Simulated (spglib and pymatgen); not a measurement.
Film: TiTc, Pm-3m (No. 221), a = b = c = 3.0945 Å, α = β = γ = 90.00°.

Substrate: GaAs, F-43m (No. 216), a = b = c = 5.7502 Å, α = β = γ = 90.00°; face (001).

How well do low-index faces of TiTc match GaAs (001)? Give a small common cell within about 3 % in length and 1 % in angle.

Several could match; the one computed here: lattice matching after Zur and McGill, cells up to 250 Å², about 3 % in length and 1 % in angle, strain as put on the film; geometry alone, chemistry at the interface ignored.

```csv
film face,film meshes,substrate meshes,area (Å²),side 1 (Å),side 2 (Å),angle (°),strain 1 (%),strain 2 (%)
(001),9,5,82.7,9.09,9.09,90.0,-2.1,-2.1
(110),none,–,–,–,–,–,–,–
(111),15,15,248.0,12.86,20.33,71.6,-2.1,+1.4
(211),none,–,–,–,–,–,–,–
```

GaAs: The structure is the DFT-relaxed one (GGA, GGA+U or r2SCAN) of Materials Project entry mp-2534.

Coordinates from mp-11573 of the Materials Project (computed, not measured). Analysis: spglib and pymatgen, 0.01 Å.
